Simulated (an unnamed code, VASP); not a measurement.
# Cross-check of W2NO2 between VASP and the unnamed code

One calculation is typed for both programs; each brings its own data sets. How far apart do they land? The structure shown is the end of the unnamed-code relaxation below.

Main program and level: unnamed code; plane waves, with VASP 6.6.1 beside it; LDA.

### Step 1. Set-up

The cell holds 10 atoms: 2 N, 4 W and 4 O. Its edges and angles: a = 2.884 Å, b = 5.006 Å, c = 32.600 Å, α = 90.0°, β = 90.0°, γ = 90.0°. It derives from W2NO2. Vacuum lies along c.

### Step 2. The unnamed code: relaxation, LDA

The unnamed code runs on its default PAW (the set named soft_2) files.

This run makes the geometry at which the two programs are then compared.

input.yaml

```yaml
crystal:
  lattice:
    - [3.1360870587, 0.0, 0.0]
    - [0.0, 5.4318621226, 0.0]
    - [0.0, 0.0, 32.6]
  atoms:
    - { symbol: "N", position: [0.5, 0.4915669704, 0.300147904] }
    - { symbol: "N", position: [0.0, 0.0084330296, 0.3133490285] }
    - { symbol: W, position: [0.0, 0.3511575793, 0.3378665848] }
    - { symbol: W, position: [0.5, 0.8155090874, 0.3385697564] }
    - { symbol: W, position: [0.5, 0.1488424207, 0.2756303477] }
    - { symbol: W, position: [1.0, 0.6844909126, 0.2749271761] }
    - { symbol: O, position: [0.5, 0.1676778754, 0.3660718492] }
    - { symbol: O, position: [1.0, 0.6656554579, 0.3728091956] }
    - { symbol: O, position: [0.0, 0.3323221246, 0.2474250833] }
    - { symbol: O, position: [0.5, 0.8343445421, 0.2406877369] }
  periodic: [true, true, false]
kpoints:
  mp_grid: { grid: [12, 8, 1] }
hamiltonian:
  xc: lda
scf:
  occupations: { method: methfessel_paxton, width: 0.15 }
output:
  forces: true
  stress: true
  eigenvalues: true
  write_density: true
  write_potential: true
  elf: true
  volumetric_format: npy
relax:
  adjacent_minimum: "off"
  f_tol: 0.002
  max_steps: 120
  cell: { stress_2d_tol: 0.005 }
```

Command:

```sh
> dft run input.yaml --threads 8 --pin off --max-ram 14336MiB --backend cpu --events-out ev --progress --plain --runs-dir out
```

Numbers of over 12 decimals in the logs are rounded to 6 here.

The log of the run:

```text
Engine: dft, x86_64-unknown-linux-gnu
Pseudopotentials: kind: paw
Pseudopotential: N, paw, valence charge 5, recommended cutoff 420 eV (normal), N.paw
Pseudopotential: W, paw, valence charge 14, recommended cutoff 420 eV (normal), W.paw
Pseudopotential: O, paw, valence charge 6, recommended cutoff 420 eV (normal), O.paw
Functional definition: SPW92
  exchange = slater_x
  correlation = pw_c
Crystal: 10 atoms, lattice volume = 555.334 Å³
Basis set: ecut = 420 eV, 10877 PW (Γ)
Bands: 55, of which v1, the nominal top of the filled ones, is band 45 counted from 1 (44 counted from 0)
Symmetry: 4 space group operations
Space group: P21/m (ITA 11), of the structure as read, at distance tolerance 8.2e-5 Å
k-points: 35 of 96
Non-local potential: N, projectors of the file, l = 0: 2, l = 1: 2, l = 2: 1
Non-local potential: W, projectors of the file, l = 0: 3, l = 1: 2, l = 2: 2, l = 3: 1
Non-local potential: O, projectors of the file, l = 0: 2, l = 1: 2, l = 2: 1
PAW form: soft (Blöchl's): semilocal exchange-correlation on the pseudo side does not see the compensation charge
PAW frozen core: N, regenerated for the run's functional, and the local potential with it (the file was generated under x = pbe(κ = 0.804, μ = 0.219515), c = pbe(β = 0.066725))
PAW frozen core: W, regenerated for the run's functional, and the local potential with it (the file was generated under x = pbe(κ = 0.804, μ = 0.219515), c = pbe(β = 0.066725))
PAW frozen core: O, regenerated for the run's functional, and the local potential with it (the file was generated under x = pbe(κ = 0.804, μ = 0.219515), c = pbe(β = 0.066725))
PAW one-centre angular grid: N, 110 points (default); XC on 64 Gauss nodes
PAW one-centre angular grid: W, 590 points (default); XC on 64 Gauss nodes
PAW one-centre angular grid: O, 110 points (default); XC on 64 Gauss nodes
Initial density: superposition of atomic densities (neutral atoms: chi_scale 0, normalization atom), corrected by the library's trained network
Initial wavefunctions: pseudopotential atomic-orbital guess
Functional: x = slater, c = lda
SCF iter   1: F=—  HF=-43488.536150 eV  |F-HF|=—  |Δ(HF+E_count)|=         —  Δρ=7.21e-3  dr2=3.71e-1  ethr=1.77e-3  ⟨swp⟩=13.1  Hψ=14189  notcnv=0
preconditioner: auto → LDOS  [metal: Δε(μ)=0.044 eV  Ē_g=10.097 eV  σ=0.150 eV  W_gap=0.24  n_scr=60 (ndim 8)  ℏωp=12.0 eV  f_vac=0.790  D(μ)=5.22/eV (n_scr^D=26)  β→1.0]
SCF iter   2: F=—  HF=-43488.511539 eV  |F-HF|=—  |Δ(HF+E_count)|=   2.46e-2  S|Δr|=    0.00e0  Δρ=3.86e-3  dr2=8.60e-2  ethr=4.12e-4  ⟨swp⟩=3.4  Hψ=4591  notcnv=0  defer=89
SCF iter   3: F=—  HF=-43488.494979 eV  |F-HF|=—  |Δ(HF+E_count)|=   1.66e-2  S|Δr|=    0.00e0  Δρ=1.29e-3  dr2=8.85e-3  ethr=9.56e-5  ⟨swp⟩=3.5  Hψ=4086  notcnv=0  defer=89
SCF iter   4: F=—  HF=-43488.494010 eV  |F-HF|=—  |Δ(HF+E_count)|=   9.69e-4  S|Δr|=    0.00e0  Δρ=2.37e-4  dr2=3.25e-4  ethr=9.83e-6  ⟨swp⟩=3.1  Hψ=3919  notcnv=0  defer=89
SCF iter   5: F=—  HF=-43488.494052 eV  |F-HF|=—  |Δ(HF+E_count)|=   4.23e-5  S|Δr|=    0.00e0  Δρ=6.60e-5  dr2=3.41e-5  ethr=3.61e-7  ⟨swp⟩=3.6  Hψ=4668  notcnv=0  defer=89
SCF iter   6: F=—  HF=-43488.493885 eV  |F-HF|=—  |Δ(HF+E_count)|=   1.66e-4  S|Δr|=    0.00e0  Δρ=2.62e-5  dr2=5.63e-6  ethr=3.78e-8  ⟨swp⟩=3.7  Hψ=4483  notcnv=0  defer=58
SCF iter   7: F=—  HF=-43488.493888 eV  |F-HF|=—  |Δ(HF+E_count)|=   2.90e-6  S|Δr|=    0.00e0  Δρ=9.54e-6  dr2=8.31e-7  ethr=6.25e-9  ⟨swp⟩=3.5  Hψ=4103  notcnv=0  defer=56
iter 8 did not close the SCF: its close was put off until two iterations running show no level that it waits for move by more than its bar (scf_convergence_deferred on its scf_iter line)
SCF iter   8: F=-43488.493889 eV  HF=-43488.493889 eV  |F-HF|=2.34e-8  |Δ(HF+E_count)|=   5.38e-7  S|Δr|=    0.00e0  Δρ=2.52e-6  dr2=5.60e-8  ethr=1.11e-10  ⟨swp⟩=31.8  Hψ=29596  notcnv=0
iter 9 did not close the SCF: its close was put off until two iterations running show no level that it waits for move by more than its bar (scf_convergence_deferred on its scf_iter line)
SCF iter   9: F=-43488.493889 eV  HF=-43488.493889 eV  |F-HF|=4.18e-9  |Δ(HF+E_count)|=   5.46e-8  S|Δr|=    0.00e0  Δρ=7.96e-7  dr2=4.62e-9  ethr=6.22e-11  ⟨swp⟩=14.7  Hψ=20793  notcnv=0
SCF iter  10: F=-43488.493889 eV  HF=-43488.493889 eV  |F-HF|=7.79e-10  |Δ(HF+E_count)|=   6.42e-9  S|Δr|=    0.00e0  Δρ=2.41e-7  dr2=2.61e-10  ethr=5.13e-12  ⟨swp⟩=13.6  Hψ=18923  notcnv=0
SCF 1 converged in 10 iterations: F = -43488.493889 eV  dr2 = 2.61e-10
  greatest PAW one-centre occupation: 1.000 electrons in one spin orbital (limit 2), on the W atom at site 4 (counted from 0), in its partial waves of l = 0
[...]
SCF 30 converged in 9 iterations: F = -43489.725621 eV  dr2 = 3.74e-14
relax step  30: F+E_penalty+E_count = -43489.72562117 eV  Δ(F+E_penalty+E_count) = +2.056e-5 eV  max|allowed force component| = 2.833e-4 eV/Å  Δτ_max = 0.0000 Å  P = -0.001 N/m  Ω = 470.768 Å³  fix = [c, alpha, beta]  reactions: c +0.000 N/m; alpha -0.000 N/m/rad  stress off target by 1.17e-3 N/m on what of the cell is left free  SCF on the basis re-selected at this cell (its energy is not comparable with the rows above)  (9 SCF iters)
basis re-selected at this cell: Δ(F+E_penalty+E_count) = +2.056e-5 eV, ΔP = -0.000 N/m vs the last step (what re-selecting the basis moved, of the pressure what is left beyond the Pulay correction that the steps carried, after the strain that the cell walked since its last selection, with what the two solves' SCF thresholds leave and, on support functions, any second-order correction that the steps lacked; it is no m [...]
WARN: The output density's exchange-correlation potential varies sharply where the density is thin. Do not read a vacuum level from v_tot or v_xc, or from such a field of the output density. On a cell that repeats whose density bears no net charge and no dipole along the vacuum's axis use v_es (v_loc + v_h of the components); under efield.dipole_correction with no amplitude use v_es + v_field, which holds any externa [...]
SCF converged after 9 iterations
Stability not checked: this state was not tested for a lower state beside it, because cold or Methfessel-Paxton smearing, or corrected tetrahedra, fill the levels in a way that the test cannot read (fill_not_monotonic; see scf.lower_state_search)
Free energy (F): -43489.725621 eV
Harris-Foulkes:  -43489.725621 eV  (|F-HF|=2.91e-11)
Internal energy: -43489.728523 eV  (E = F + TS)
E sigma→0 (E₀):  -43489.726347 eV
Entropy (-TS):   0.002901 eV (0.290 meV/atom)
Fermi energy:    -6.540834 eV
Step filling:    the computed levels leave a gap of 0.0189 eV = 0.1 smearing widths at the electron count; against every level under it full and every level over it empty, smearing changes F+E_penalty+E_count by -0.042 meV and its σ→0 estimate by -0.767 meV
--- Per-component energies (eV) ---
  E_band       = -2597.910855
  E_kinetic    = 2779.202953
  E_local      = -315915.136823  (includes V_loc(G=0)·N_el)
  E_nonlocal   = 317.589142
  E_hartree    = 156206.748937
  E_xc         = -1472.377046
  E_vxc        = -1484.727904  (∫ρ·V_xc dr)
  E_paw        = -34063.434884  (= ΣΔE_a)
  E_vpaw       = -708.346027  (= ΣTr[D̂ρ^β])
  E_aug_tail   = 0.009931  (compensation charges beyond the density's cutoff)
  E_ewald      = 148655.988883
  E_core_change = 1.680386  (= ΣΔE_core)
  E_smearing   = 0.002901  (= −TS)
  E_closure    = 0.000000  (closes the sum)
  Σ components = -43489.725621   (vs F -43489.725621, Δ=0.00e0)
--- Forces (eV/Å), atoms counted from 1 ---
  atom   1  N      0.00000000    -0.00010075    -0.00007320
  atom   2  N      0.00000000     0.00010075     0.00007320
  atom   3  W      0.00000000    -0.00004368     0.00024685
  atom   4  W      0.00000000    -0.00009800    -0.00028327
  atom   5  W      0.00000000     0.00004368    -0.00024685
  atom   6  W      0.00000000     0.00009800     0.00028327
  atom   7  O      0.00000000     0.00018060    -0.00001864
  atom   8  O      0.00000000     0.00012589    -0.00005703
  atom   9  O      0.00000000    -0.00018060     0.00001864
  atom  10  O      0.00000000    -0.00012589     0.00005703
  max |Σ_I F_I| component: 5.42e-20 eV/Å
--- 2D stress c σ (N/m, compression-positive) ---
       -0.001165       0.000000       0.000000
        0.000000      -0.000505       0.000000
        0.000000       0.000000      -0.000000
  P = ½ c Tr σ = -0.0008 N/m
--- Band table (eV; the first three rows and the last of 35) ---
  k-point 0: bands = [... 41 lower, -7.9264, -7.8959, -7.7660, -6.8701, -6.5506, -6.4066, -5.2572, -5.0452, ... 6 higher]
  k-point 1: bands = [... 41 lower, -7.9277, -7.8781, -7.8619, -6.8749, -6.7276, -6.3739, -5.3873, -4.9907, ... 6 higher]
  k-point 2: bands = [... 41 lower, -8.1564, -7.8961, -7.8348, -7.0705, -6.9564, -6.3622, -5.6280, -4.8966, ... 6 higher]
  k-point 34: bands = [... 41 lower, -9.1011, -7.6983, -7.6983, -4.7321, -4.7321, -4.1000, -4.1000, -3.7479, ... 6 higher]
--- Relaxed structure (27 steps of the walk, 24 accepted, 3 SCFs on fresh bases) ---
  F+E_penalty+E_count = -43489.72562117 eV   max|allowed force component| = 2.833e-4 eV/Å   (the final SCF, on the basis selected at the relaxed cell)
  cell:  # Å, volume = 470.7680 Å³
    - [2.884460, 0.0, 0.0]
    - [0.0, 5.006392, 0]
    - [0.0, 0, 32.6]
  atoms:
    - { symbol: N, position: [0.5, 0.508826, 0.301771] }
    - { symbol: N, position: [0, -0.00882615, 0.311726] }
    - { symbol: W, position: [0, 0.365810, 0.345191] }
    - { symbol: W, position: [0.5, 0.782360, 0.351430] }
    - { symbol: W, position: [0.5, 0.134190, 0.268306] }
    - { symbol: W, position: [1.0, 0.717640, 0.262067] }
    - { symbol: O, position: [0.5, 0.158450, 0.376396] }
    - { symbol: O, position: [1.0, 0.662293, 0.390381] }
    - { symbol: O, position: [0, 0.341550, 0.237101] }
    - { symbol: O, position: [0.5, 0.837707, 0.223116] }
```

It took 11 min on 8 threads of Intel Xeon Platinum 8488C (Sapphire Rapids), shared host; peak memory 2.1 GiB.

(Continued in part 2 of 2.)

[Lines on the potential files, build, host, timing and source positions are cut from VASP's logs without a mark.]

[Logs are printed without paths, hosts, clocks, repeated set-up lines and the standing remarks that a program may print on its own settings, such as how far it seeks lower states.]

[Hosts, paths, dates, database ids (printed as entryN), source tags and the programs' standing remarks are cut or masked in the printed files.]

[VASP runs that did not converge can be left out without a line of their own.]
